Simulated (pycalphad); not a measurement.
Computed with pycalphad from the COST 507 light-alloy database (1999), at 1 atm. These are 1990s assessments: newer ones move some temperatures and phases. Amounts are mole fractions of atoms. Diffusion is slow at the low end, where real alloys seldom reach equilibrium.

### Question
Give the equilibrium state of Ti-12.31Mn (at.%) at 670 K.

### Answer
hcp, fraction 0.755, with 0.11 Mn at.%; ALPHA_TIMN, fraction 0.245, with 50.0 Mn at.%.

### Question
Give the equilibrium state of Ti-12.31Mn (at.%) at 1710 K.

### Answer
bcc, fraction 0.608, with 8.9 Mn at.%; liquid, fraction 0.392, with 17.6 Mn at.%.

Database names, with the compositions (at.%) that they take in these runs: ALPHA_TIMN: Ti 50 Mn 50.
